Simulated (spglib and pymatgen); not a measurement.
The cell below is in an arbitrary setting: basis, origin, orientation and order of atoms are not standard.

```cif
data_Dy8Mo4O24
_chemical_formula_sum 'Dy8 Mo4 O24'
_space_group_name_H-M_alt 'P 1'
_space_group_IT_number 1
_cell_length_a 9.85730
_cell_length_b 9.85730
_cell_length_c 12.37742
_cell_angle_alpha 114.304
_cell_angle_beta 24.616
_cell_angle_gamma 112.041
loop_
_space_group_symop_operation_xyz
  'x, y, z'
loop_
_atom_site_label
_atom_site_type_symbol
_atom_site_fract_x
_atom_site_fract_y
_atom_site_fract_z
_atom_site_occupancy
Dy1 Dy 0.85922 0.31064 0.10675 1
Dy2 Dy 0.99882 0.87904 0.86475 1
Dy3 Dy 0.59222 0.54364 0.60675 1
Dy4 Dy 0.54292 0.95874 0.73575 1
Dy5 Dy 0.78672 0.70254 0.23575 1
Dy6 Dy 0.07132 0.48714 0.73575 1
Dy7 Dy 0.26582 0.64604 0.36475 1
Dy8 Dy 0.31512 0.23094 0.23575 1
Mo1 Mo 0.38122 0.79964 0.04755 1
Mo2 Mo 0.16242 0.08084 0.54755 1
Mo3 Mo 0.47682 0.39004 0.92395 1
Mo4 Mo 0.69562 0.10884 0.42395 1
O1 O 0.97112 0.98024 0.11745 1
O2 O 0.50872 0.90244 0.56925 1
O3 O 0.77992 0.27804 0.34685 1
O4 O 0.91192 0.42104 0.61745 1
O5 O 0.08152 0.48474 0.90635 1
O6 O 0.47332 0.80684 0.12465 1
O7 O 0.77652 0.70494 0.06515 1
O8 O 0.94612 0.76864 0.35405 1
O9 O 0.32012 0.75804 0.90225 1
O10 O 0.46222 0.98314 0.00105 1
O11 O 0.16322 0.52614 0.22665 1
O12 O 0.23952 0.66794 0.56515 1
O13 O 0.38472 0.38284 0.84685 1
O14 O 0.25682 0.11974 0.72665 1
O15 O 0.39582 0.20654 0.97045 1
O16 O 0.53792 0.43164 0.06925 1
O17 O 0.02542 0.04634 0.50105 1
O18 O 0.88692 0.20944 0.85405 1
O19 O 0.69482 0.66354 0.74485 1
O20 O 0.83262 0.14334 0.47045 1
O21 O 0.34932 0.28724 0.40225 1
O22 O 0.07812 0.91164 0.62465 1
O23 O 0.61852 0.52174 0.40635 1
O24 O 0.60122 0.06994 0.24485 1
```

### Question
Reduce this cell to its standard setting and name the space group.

### Answer
Monoclinic, point group 2/m, Pearson symbol mS72; the primitive cell holds 36 atoms. Sites, in one of the equivalent choices of origin:

Space group C2/c (No. 15); a = 16.348 Å, b = 11.018 Å, c = 5.341 Å, α = γ = 90.00°, β = 108.36°

```csv
atom,site,symmetry,x,y,z
Dy,8f,1,0.1677,0.3835,0.3790
Dy,4e,2,0.0000,0.1361,0.2500
Dy,4e,2,0.0000,0.6077,0.2500
Mo,8f,1,0.3454,0.3594,0.0618
O,8f,1,0.0916,0.5185,0.0794
O,8f,1,0.0722,0.2646,0.0835
O,8f,1,0.1058,0.2204,0.6317
O,8f,1,0.2644,0.4476,0.1389
O,8f,1,0.4199,0.4684,0.0153
O,8f,1,0.2281,0.2032,0.2409
```

The structure is the DFT-relaxed one (GGA, GGA+U or r2SCAN) of Materials Project entry mp-17822. Analysis: spglib and pymatgen, 0.01 Å.
